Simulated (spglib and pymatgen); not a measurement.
```cif
data_Br24K8Sn4
_chemical_formula_sum 'K8 Sn4 Br24'
_space_group_name_H-M_alt 'Fm-3m'
_space_group_IT_number 225
_space_group_name_Hall '-F 4 2 3'
_cell_length_a 10.64749
_cell_length_b 10.64749
_cell_length_c 10.64749
_cell_angle_alpha 90.000
_cell_angle_beta 90.000
_cell_angle_gamma 90.000
loop_
_atom_site_label
_atom_site_type_symbol
_atom_site_symmetry_multiplicity
_atom_site_Wyckoff_symbol
_atom_site_fract_x
_atom_site_fract_y
_atom_site_fract_z
_atom_site_occupancy
K1 K 8 c 0.25000 0.25000 0.25000 1
Sn1 Sn 4 a 0.00000 0.00000 0.00000 1
Br1 Br 24 e 0.00000 0.00000 0.24550 1
```

Q: Describe the stacking of atomic layers parallel to (211) and the surface mesh of an ideal cut.

A: Surface mesh 7.529 Å × 18.442 Å, angle 90.0°, area 138.85 Å². The stacking repeats (up to a lateral shift) every 2.173 Å. Layers (atoms within 0.1 Å grouped), per mesh:

```json
[
 {"layer": "1", "height (Å)": "0.02", "atoms": "Br4", "formal charge": "-4", "gap to next (Å)": "1.09"},
 {"layer": "2", "height (Å)": "1.11", "atoms": "Br2 K2 Sn", "formal charge": "+4", "gap to next (Å)": "1.09"}
]
```

With formal charges K +1, Sn +4, Br -1: every repeat unit of whole layers carries a dipole, Tasker type III (polar); the ideal cut needs charge compensation.

Structure: Materials Project mp-568333, relaxed with DFT. Analysis: spglib and pymatgen, 0.01 Å.
